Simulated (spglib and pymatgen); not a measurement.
Total pair distribution g(r) of the ideal crystal, all pairs weighted alike, broadened by a Gaussian of σ = 0.08 Å:

```
r (Å) | g(r)
      2.0 |  0.00
      2.1 |  0.01
      2.2 | ## 0.22
      2.3 | ############## 1.98
      2.4 | ############################## 4.30
      2.5 | ################ 2.23
      2.6 | #### 0.51
      2.7 | ############## 1.97
      2.8 | ######################### 3.59
      2.9 | ############ 1.70
      3.0 | ##### 0.76
      3.1 | ######## 1.11
      3.2 | ##### 0.65
      3.3 | # 0.16
      3.4 | # 0.15
      3.5 |  0.06
      3.6 |  0.00
      3.7 |  0.01
      3.8 | # 0.07
      3.9 | ## 0.25
      4.0 | ##### 0.69
      4.1 | ############## 2.08
      4.2 | ################ 2.32
      4.3 | ########## 1.38
      4.4 | ############ 1.70
      4.5 | ####### 1.07
      4.6 | ######## 1.10
      4.7 | ############ 1.68
      4.8 | ############### 2.16
      4.9 | ####### 1.00
      5.0 | # 0.12
      5.1 | # 0.14
      5.2 | #### 0.59
      5.3 | ######### 1.24
      5.4 | ######### 1.36
      5.5 | ###### 0.93
      5.6 | ###### 0.83
      5.7 | #### 0.53
      5.8 | #### 0.64
      5.9 | ###### 0.84
      6.0 | ##### 0.65
```

**Question.** To which candidate does the pair distribution belong?
A. CeNiC2, Amm2 (No. 38), a = 3.8631 Å, b = 4.5090 Å, c = 6.0589 Å, α = β = γ = 90.00°
B. CeMg2Ni9, R-3m, hexagonal axes (No. 166), a = b = 4.8138 Å, c = 23.4751 Å, α = β = 90.00°, γ = 120.00°
C. Mg2SiNi3, R-3m, hexagonal axes (No. 166), a = b = 4.9487 Å, c = 10.9651 Å, α = β = 90.00°, γ = 120.00°
D. NdMgNi4, F-43m (No. 216), a = b = c = 7.0258 Å, α = β = γ = 90.00°

**Answer.** B, CeMg2Ni9, R-3m, hexagonal axes (No. 166), a = b = 4.8138 Å, c = 23.4751 Å, α = β = 90.00°, γ = 120.00°

Other candidates: CeNiC2, DFT-relaxed, Materials Project mp-19741; NdMgNi4, DFT-relaxed, Materials Project mp-11194; Mg2SiNi3, DFT-relaxed, Materials Project mp-15779.

The structure is the DFT-relaxed one (GGA, GGA+U or r2SCAN) of Materials Project entry mp-13505. Worked out with spglib and pymatgen to 0.01 Å.
